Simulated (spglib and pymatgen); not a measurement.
```cif
data_As4Ir4Rb2
_chemical_formula_sum 'Rb2 As4 Ir4'
_space_group_name_H-M_alt 'I4/mmm'
_space_group_IT_number 139
_space_group_name_Hall '-I 4 2'
_cell_length_a 4.03280
_cell_length_b 4.03280
_cell_length_c 14.02378
_cell_angle_alpha 90.000
_cell_angle_beta 90.000
_cell_angle_gamma 90.000
loop_
_atom_site_label
_atom_site_type_symbol
_atom_site_symmetry_multiplicity
_atom_site_Wyckoff_symbol
_atom_site_fract_x
_atom_site_fract_y
_atom_site_fract_z
_atom_site_occupancy
Rb1 Rb 2 a 0.00000 0.00000 0.00000 1
As1 As 4 e 0.00000 0.00000 0.34880 1
Ir1 Ir 4 d 0.00000 0.50000 0.25000 1
```

Question: List the strongest reflections for neutron radiation (λ = 1.5401 Å).

Answer: Simulated powder pattern, neutron, λ = 1.5401 Å (kinematic, ideal powder, no thermal factors, coherent scattering alone; the 30 strongest lines at most, above 1 %, up to 2θ = 90°):

| 2θ (°) | d (Å) | I/Imax (%) | hkl |
|---|---|---|---|
| 12.61 | 7.012 | 75 | (002) |
| 25.38 | 3.506 | 18 | (004) |
| 29.21 | 3.054 | 67 | (103) |
| 33.90 | 2.642 | 76 | (112) |
| 39.07 | 2.303 | 4.4 | (105) |
| 40.74 | 2.212 | 56 | (114) |
| 44.90 | 2.016 | 68 | (200) |
| 46.83 | 1.938 | 25 | (202) |
| 50.43 | 1.808 | 100 | (116) |
| 52.12 | 1.753 | 15 | (008) |
| 52.28 | 1.748 | 20 | (204) |
| 54.47 | 1.683 | 44 | (213) |
| 61.01 | 1.517 | 4.2 | (215) |
| 62.08 | 1.493 | 5.5 | (118) |
| 63.98 | 1.453 | 11 | (109) |
| 65.38 | 1.426 | 37 | (220) |
| 66.61 | 1.402 | 7.8 | (0 0 10) |
| 66.89 | 1.397 | 14 | (222) |
| 71.19 | 1.323 | 39 | (208) |
| 71.33 | 1.321 | 12 | (224) |
| 73.18 | 1.292 | 14 | (303) |
| 75.46 | 1.258 | 8.3 | (1 1 10) |
| 75.72 | 1.255 | 41 | (312) |
| 78.61 | 1.216 | 6.6 | (1 0 11) |
| 79.96 | 1.198 | 40 | (314) |
| 81.55 | 1.179 | 16 | (219) |
| 82.44 | 1.169 | 9.1 | (0 0 12) |
| 83.96 | 1.151 | 24 | (2 0 10) |
| 86.92 | 1.119 | 96 | (316) |
| 88.24 | 1.106 | 31 | (228) |

The structure is the DFT-relaxed one (GGA, GGA+U or r2SCAN) of Materials Project entry mp-1207207. Analysis: spglib and pymatgen, 0.01 Å.
